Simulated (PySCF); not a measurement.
Gas-phase reaction: 2 trisilylamine ⇌ 2 N + 2 SiH4 + i-Si4H10

Method: PySCF energies plus ideal-gas RRHO corrections (1 bar). † marks an energy on the PBE0/def2-TZVP geometry and frequencies; other levels use their own. MP2 freezes the core. Open shells (unrestricted): N (multiplicity 4); the rest are closed-shell singlets. MP2 isn't extrapolated to the basis-set limit.

BLYP/def2-TZVP† gives ΔH°(298 K) = 1267 kJ.

Problem. What do MP2/def2-TZVPP†, PBE/def2-SVP, r2SCAN/def2-TZVP† give?

Solution. MP2/def2-TZVPP†: 1334 kJ; PBE/def2-SVP: 1265 kJ; r2SCAN/def2-TZVP†: 1269 kJ. For scale, ΔH°(298 K) is 1267 kJ at this level, 1332 kJ at ωB97M-V/def2-TZVP†, and runs from 721 to 1521 kJ over the 17 levels computed.
